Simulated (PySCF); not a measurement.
Isomers of C5H8. All species are isolated molecules in the gas phase. One relaxed conformer stands for each flexible species; it need not be the lowest. Strings in code marks are SMILES.

Quantity: electronic energy of isomers of C5H8 relative to `C=C/C=C/C` (C–C–C–C torsion 180°), in kcal/mol.

A: `CC1=C(C)C1`
B: `C#CCCC`
C: `CCC1C=C1` (C–C–C–C torsion 147°)
D: `C1CC12CC2`
E: `CC1=CCC1`
F: `C#CC(C)C`

Question: Put the candidates in order of electronic energy of isomers of C5H8 relative to `C=C/C=C/C` (C–C–C–C torsion 180°), lowest first, for B3LYP-D3(BJ)/def2-TZVP (PySCF).

Answer: E (12.9 kcal/mol), F (18.6 kcal/mol), B (19.1 kcal/mol), D (28.2 kcal/mol), A (30.2 kcal/mol), C (40.4 kcal/mol)
